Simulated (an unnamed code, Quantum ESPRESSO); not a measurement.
**Code comparison for LaPd5 (P6/mmm, 6 atoms in the cell)**

Self-consistent single point.

```yaml
crystal:
  lattice:
    - [5.34116, 0.00000, 0.00000]
    - [-2.67058, 4.62558, 0.00000]
    - [0.00000, 0.00000, 4.48770]
  atoms:
    - { symbol: La, position: [0.00000, 0.00000, 0.00000] }
    - { symbol: Pd, position: [0.00000, 0.50000, 0.50000] }
    - { symbol: Pd, position: [0.50000, 0.00000, 0.50000] }
    - { symbol: Pd, position: [0.50000, 0.50000, 0.50000] }
    - { symbol: Pd, position: [0.33333, 0.66667, 0.00000] }
    - { symbol: Pd, position: [0.66667, 0.33333, 0.00000] }
```

Shared settings, as the unnamed code writes them: kpoints.mp_grid.grid = 7 7 7; scf.occupations.method = gaussian; scf.occupations.width = 0.01 Ry. Potentials and cutoffs stand in the table.

```tsv
code	model	pressure (GPa)	cutoff
unnamed code	LDA (PW92), default PAW files made with PBE	-8.26	default
Quantum ESPRESSO	LDA (PZ), GBRV 1.5 ultrasoft (LDA) pseudopotentials	-7.74	40 Ry
```

On the unnamed code's run: spin polarisation is off.

The spread over the programs that give each value: pressure within 0.52 GPa.

The unnamed code's pressure is given at a fixed set of plane waves, as the other plane-wave codes print theirs. The same LDA comes in different parametrisations, which differ slightly.

The starting cell comes from a database of computed structures (which also holds hypothetical and non-ambient phases and stackings), without a prior relaxation at this level.

Keys are those of the unnamed code.
